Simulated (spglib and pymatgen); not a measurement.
Space group Pnma (No. 62); a = 9.3898 Å, b = 2.7785 Å, c = 11.1677 Å, α = β = γ = 90.00°

```json
[
 {"atom": "Na", "site": "4c", "symmetry": ".m.", "x": "0.2409", "y": "0.2500", "z": "0.3439"},
 {"atom": "Ru", "site": "4c", "symmetry": ".m.", "x": "0.0600", "y": "0.2500", "z": "0.1167"},
 {"atom": "Ru", "site": "4c", "symmetry": ".m.", "x": "0.0850", "y": "0.2500", "z": "0.6053"},
 {"atom": "O", "site": "4c", "symmetry": ".m.", "x": "0.2086", "y": "0.7500", "z": "0.1606"},
 {"atom": "O", "site": "4c", "symmetry": ".m.", "x": "0.1113", "y": "0.7500", "z": "0.4728"},
 {"atom": "O", "site": "4c", "symmetry": ".m.", "x": "0.4724", "y": "0.2500", "z": "0.2225"},
 {"atom": "O", "site": "4c", "symmetry": ".m.", "x": "0.0864", "y": "0.2500", "z": "0.9367"}
]
```

The cell is strained by +2 % along [010]; perpendicular directions and fractional coordinates are kept.

### Question
Give the symmetry of the changed crystal and its independent sites.

### Answer
Orthorhombic, point group mmm (order 8, from 8), Pearson symbol oP28. Geometry alone; nothing is said of energy. Sites in one of the equivalent settings:

Space group Pnma (No. 62); a = 9.3898 Å, b = 2.8341 Å, c = 11.1677 Å, α = β = γ = 90.00°

| atom | site | symmetry | x | y | z |
|---|---|---|---|---|---|
| Na | 4c | .m. | 0.2409 | 0.2500 | 0.3439 |
| Ru | 4c | .m. | 0.0600 | 0.2500 | 0.1167 |
| Ru | 4c | .m. | 0.0850 | 0.2500 | 0.6053 |
| O | 4c | .m. | 0.2086 | 0.7500 | 0.1606 |
| O | 4c | .m. | 0.1113 | 0.7500 | 0.4728 |
| O | 4c | .m. | 0.4724 | 0.2500 | 0.2225 |
| O | 4c | .m. | 0.0864 | 0.2500 | 0.9367 |

Coordinates from mp-1193175 of the Materials Project (computed, not measured). Worked out with spglib and pymatgen to 0.01 Å.
